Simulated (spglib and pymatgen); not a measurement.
```cif
data_Cs8F24Na4Y4
_chemical_formula_sum 'Cs8 Na4 Y4 F24'
_space_group_name_H-M_alt 'Fm-3m'
_space_group_IT_number 225
_space_group_name_Hall '-F 4 2 3'
_cell_length_a 9.20141
_cell_length_b 9.20141
_cell_length_c 9.20141
_cell_angle_alpha 90.000
_cell_angle_beta 90.000
_cell_angle_gamma 90.000
loop_
_atom_site_label
_atom_site_type_symbol
_atom_site_symmetry_multiplicity
_atom_site_Wyckoff_symbol
_atom_site_fract_x
_atom_site_fract_y
_atom_site_fract_z
_atom_site_occupancy
Cs1 Cs 8 c 0.25000 0.25000 0.25000 1
Na1 Na 4 b 0.50000 0.50000 0.50000 1
Y1 Y 4 a 0.00000 0.00000 0.00000 1
F1 F 24 e 0.00000 0.00000 0.23928 1
```

List the strongest reflections for Cu Kα radiation (λ = 1.54184 Å).

Simulated powder pattern, Cu Kα, λ = 1.54184 Å (kinematic, ideal powder, no thermal factors, no anomalous dispersion; the 30 strongest lines at most, above 1 %, up to 2θ = 90°):

| 2θ (°) | I/Imax (%) | hkl |
|---|---|---|
| 16.69 | 11 | (111) |
| 19.29 | 11 | (200) |
| 27.42 | 100 | (220) |
| 32.27 | 4.6 | (311) |
| 33.74 | 24 | (222) |
| 39.16 | 41 | (400) |
| 42.84 | 1.5 | (331) |
| 44.01 | 5.7 | (420) |
| 48.47 | 42 | (422) |
| 51.61 | 2.3 | (511)+(333) |
| 56.58 | 26 | (440) |
| 59.43 | 2.2 | (531) |
| 60.36 | 3.1 | (442)+(600) |
| 64.00 | 19 | (620) |
| 67.53 | 7.6 | (622) |
| 70.97 | 8.2 | (444) |
| 73.50 | 1.2 | (551)+(711) |
| 74.34 | 1.4 | (640) |
| 77.65 | 22 | (642) |
| 80.11 | 1.0 | (553)+(731) |
| 84.17 | 3.8 | (800) |
| 87.40 | 2.2 | (820)+(644) |

Coordinates from mp-13925 of the Materials Project (computed, not measured). (spglib and pymatgen; tolerance 0.01 Å.)
